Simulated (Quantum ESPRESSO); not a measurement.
## How field gradients follow strain in Sr2H3I (P-3m1)

```xyz
6
Lattice="4.2427 0.0000 0.0000 -2.1214 3.6743 0.0000 0.0000 0.0000 7.6827" Properties=species:S:1:pos:R:3 pbc="T T T"
Sr     2.1214     1.2248     5.2107
Sr     0.0000     2.4495     2.4720
H      0.0000     0.0000     3.8414
H      2.1214     1.2248     2.7457
H      0.0000     2.4495     4.9370
I      0.0000     0.0000     0.0000
```
The cell was made here from a computed Materials Project entry: atoms relaxed in the unchanged cell (PBE without dispersion, pw.x of a modified build of Quantum ESPRESSO, symmetry kept). The parent is Sr2H3I in P-3m1; whether this form has been observed was not checked. Stability against distortions was not tested.

The last row's change in full: strained by +2 % along the unique axis and by -1 % across it, atoms relaxed (PBE, pw.x of Quantum ESPRESSO); the other rows go along the same path.

Method: field gradients by a PBE PAW density (pw.x of Quantum ESPRESSO, JTH datasets) with the all-electron reconstruction of Petrilli and co-workers, 30 Ha, k-mesh 6×6×3 through Γ. Values are those of the named site's first atom. Cores are frozen. Against all-electron runs on small test molecules, this scheme's |Vzz| missed by −3 to +1 % on H. Sr, I had no test against all-electron runs. Spin–orbit coupling is left out, a limit on I. Static lattice: thermal averaging is not included.

Unchanged cell: Vzz Sr (a.u.) = 0.315, Vzz I (a.u.) = 1.145.

How do these values move along the path (axial strain (%): -2, +2)?


```json
[
 {"axial strain (%)": "-2", "Vzz Sr (a.u.)": "0.260", "Vzz I (a.u.)": "0.851"},
 {"axial strain (%)": "0", "Vzz Sr (a.u.)": "0.315", "Vzz I (a.u.)": "1.145"},
 {"axial strain (%)": "+2", "Vzz Sr (a.u.)": "0.365", "Vzz I (a.u.)": "1.442"}
]
```
